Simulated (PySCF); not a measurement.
Gas-phase reaction: 2 SiHCl2 → 2 SiCl2 + H2

Energies from PySCF, thermal terms from the rigid-rotor harmonic-oscillator model, ideal gas at 1 bar. † marks an energy on the PBE0/def2-TZVP geometry and frequencies; other levels use their own. CCSD(T) freezes the core. 6-31G* has spherical d functions here. Open shells (unrestricted): SiHCl2 (multiplicity 2); the rest are closed-shell singlets. B3LYP is the form with VWN-RPA correlation. SiHCl2: computed as isolated molecules; such fragments, hydroxides, amides, oligomers or adducts are transient or little studied in the gas. CCSD(T) isn't extrapolated to the basis-set limit; its ΔH°(298 K) is -31.9 kJ in def2-SVP and -31.9 kJ in def2-TZVPP. The harmonic model lacks anharmonicity and excited electronic states, which grow with temperature; levels with a mode under 35 cm⁻¹ are left out.

ΔH° and ΔS° at 298 K: B3LYP/6-31G* -41 kJ, 101 J/K; BLYP/def2-TZVP† -61 kJ, 101 J/K; CCSD(T)/def2-SVP† -32 kJ, 101 J/K.

### Question
With the heat capacities included, give log10 K (1 bar) at 600, 1200, 1600, 1800, 2500 K from B3LYP/6-31G*, BLYP/def2-TZVP†, CCSD(T)/def2-SVP†.

### Answer
```csv
T (K),B3LYP/6-31G*,BLYP/def2-TZVP†,CCSD(T)/def2-SVP†
600,9.0,10.7,8.2
1200,7.3,8.1,6.8
1600,6.8,7.4,6.4
1800,6.6,7.1,6.3
2500,6.1,6.5,5.9
```
